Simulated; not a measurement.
# A thicker film of KMgF3 (001), KF faces from two thinner ones

In a field along its normal an insulating film takes a dipole p. Written as a length, p/(ε₀AE), it should grow by 1 − 1/ε for each ångström added.

**Method.** Plane waves with PAW datasets (the program's set soft_2), PBEsol; perovskite films relaxed at a bulk in-plane lattice constant near the measured one, then held in weak fields of both signs with a dipole correction (A is the cell's area, E the outer field).

```
    run  distance between the outer atoms (Å)  p/(ε₀AE) (Å)
2 units                                 7.972         5.531
3 units                                11.962         7.637
5 units                                19.948             ?
```

Q: Estimate the withheld value from the rows shown.

Two rows fix a line: slope = (7.637 − 5.531) / (11.962 − 7.972) = 0.5278, intercept 1.3234. That slope means ε = 1/(1 − 0.5278) = 2.12. At 19.948 it gives 0.5278 × 19.948 + 1.3234 = 11.852 Å, beyond the rows fitted. Rounding of the rows alone allows about ±0.004 Å there; two rows can't show whether the line holds.

The run itself gives 11.855 Å: a miss of +0.003 Å, or 0.0 % of the value. The length is met to within 1 %, though ε is more sensitive than the length: the two thickest films give ε = 2.12.

**Limits.** This is the electronic response alone. A unit is one step of the cut along the normal (a plane, a pair of planes or a cell), and the layers relax along it, away from their bulk spacing where the functional's lattice constant differs from the one held.

Wall times in the study that this comes from, which may hold more runs than are used here (PBEsol, k-mesh 8×8×1, cutoff 420 eV), all on 4 threads of Arm Neoverse V1, shared host:

| run | formula | atoms | runs | wall time |
| --- | --- | --- | --- | --- |
| relaxation of atoms | K3Mg2F7 | 12 | 3 | 42 to 77 s each |
| SCF | K3Mg2F7 | 12 | 2 | 14 s each |
| relaxation of atoms | K4Mg3F10 | 17 | 1 | 2.1 min |
| SCF | K4Mg3F10 | 17 | 2 | 27 s each |
| relaxation of atoms and DOS | K6Mg5F16 | 27 | 1 | 5.6 min |
| SCF | K6Mg5F16 | 27 | 2 | 72 s each |
| relaxation of atoms | K6Mg5F16 | 27 | 2 | 3.9 min each |

[Logs are printed without paths, hosts, clocks, repeated set-up lines and the standing remarks that a program may print on its own settings, such as how far it seeks lower states.]
